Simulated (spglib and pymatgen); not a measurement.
EuIn2Rh structure problem

EuIn$_{2}$Rh: orthorhombic, a = 4.4053 Å, b = 10.4476 Å, c = 8.0061 Å, α = 90.00°, β = 90.00°, γ = 90.00°.

**Question.** Compute d for (2 -1 2) and (111) and their interplanar angle.

**Answer.** d(2 -1 2) = 1.898 Å, d(111) = 3.620 Å, angle between normals 30.7°; both lie in the zone [-1 0 1].

**Question.** Give the spacings of the planes (-2 2 3) and (3 1 -1) and the angle between them.

**Answer.** d(-2 2 3) = 1.615 Å, d(3 1 -1) = 1.431 Å, angle between normals 141.3°; both lie in the zone [-5 7 -8].

**Question.** Compute d for (1 -2 1) and (3 -1 -2) and their interplanar angle.

**Answer.** d(1 -2 1) = 3.104 Å, d(3 -1 -2) = 1.367 Å, angle between normals 53.0°; both lie in the zone [111].

Structure: Materials Project mp-21487, relaxed with DFT. Worked out with spglib and pymatgen to 0.01 Å.
